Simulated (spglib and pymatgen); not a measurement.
Simulated powder pattern, Cu Kα, λ = 1.54184 Å (kinematic, ideal powder, no thermal factors, no anomalous dispersion; the 14 strongest lines at most, above 1 %, up to 2θ = 90°):

| 2θ (°) | I/Imax (%) |
|---|---|
| 15.53 | 8.4 |
| 18.09 | 7.8 |
| 24.63 | 91 |
| 26.58 | 52 |
| 26.90 | 100 |
| 28.15 | 9.9 |
| 29.38 | 9.4 |
| 36.55 | 21 |
| 36.78 | 19 |
| 36.81 | 20 |
| 47.12 | 13 |
| 50.50 | 17 |
| 57.97 | 9.0 |
| 58.16 | 9.0 |

### Question
Pick the candidate that matches the pattern.
A. SrSe2O5, P-1 (No. 2), a = 6.9281 Å, b = 6.9795 Å, c = 10.8999 Å, α = 85.08°, β = 81.38°, γ = 79.63°
B. KNbSe2, P6₃/mmc (No. 194), a = b = 3.6370 Å, c = 16.3684 Å, α = β = 90.00°, γ = 120.00°
C. Nb2Se4O13, Pc (No. 7), a = 11.4906 Å, b = 6.7077 Å, c = 7.6228 Å, α = γ = 90.00°, β = 109.33°
D. EuSeO4, Cmcm (No. 63), a = 5.9065 Å, b = 9.0316 Å, c = 7.9961 Å, α = β = γ = 90.00°

### Answer
C, Nb2Se4O13, Pc (No. 7), a = 11.4906 Å, b = 6.7077 Å, c = 7.6228 Å, α = γ = 90.00°, β = 109.33°

Other candidates: EuSeO4, DFT-relaxed, Materials Project mp-756216; KNbSe2, DFT-relaxed, Materials Project mp-7940; SrSe2O5, DFT-relaxed, Materials Project mp-28346.

The structure is the DFT-relaxed one (GGA, GGA+U or r2SCAN) of Materials Project entry mp-29193. (spglib and pymatgen; tolerance 0.01 Å.)
